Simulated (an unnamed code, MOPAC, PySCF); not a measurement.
Dissociation curve of BH, singlet. Each curve is given relative to its own lowest point near equilibrium.

```tsv
R / Å	A	B	C	D
0.98	98.5	113.5	53.3	116.0
1.05	44.2	55.0	19.3	57.7
1.11	17.3	24.6	4.8	27.0
1.18	2.5	5.8	0.0	7.3
1.22	0.0	1.2	1.5	2.0
1.24	0.0	0.2	3.1	0.6
1.26	0.8	0.0	5.2	0.0
1.31	5.6	2.5	12.3	1.3
1.39	19.3	13.1	28.0	9.8
1.43	28.2	20.7	37.6	16.2
1.56	62.6	51.6	76.0	43.5
1.65	89.3	75.8	109.0	65.8
1.87	158.7	135.9	203.8	123.8
2.08	226.3	187.5	294.2	177.4
2.20	264.3	213.1	341.3	205.9
2.51	356.7	264.3	449.4	268.6
2.72	413.4	287.7	511.8	294.2
3.03	487.8	308.9	587.6	315.3
3.37	557.0	320.3	651.1	326.6
3.73	617.1	—	700.8	331.5
4.38	693.4	—	759.8	333.9
4.98	734.8	—	792.9	334.4
```

Energies in kJ/mol.

Q: Assign the columns to these levels of theory: the unnamed code with FIC MRCISD+Q on CASSCF(4,5)/cc-pVDZ, frozen core; MOPAC with PM3, restricted, heats of formation; restricted Hartree-Fock/3-21G in PySCF 2.14.0; unrestricted PBE/cc-pVDZ run with the unnamed code.

A: A is RHF/3-21G; B is MRCISD+Q; C is PM3; D is UKS-PBE.

Dashes: no converged value, or the column stops at the first point that the program doubted or that broke a chosen test of continuity, which isn't proof of a fault.

The restricted form behind RHF/3-21G, PM3 keeps the bonding electrons paired and can't separate into open-shell fragments. The unrestricted determinant behind UKS-PBE is spin-contaminated at 0.98 to 1.43, 2.51 to 4.98 Å (<S²> up to 1.0, against 0.00 for a pure singlet).
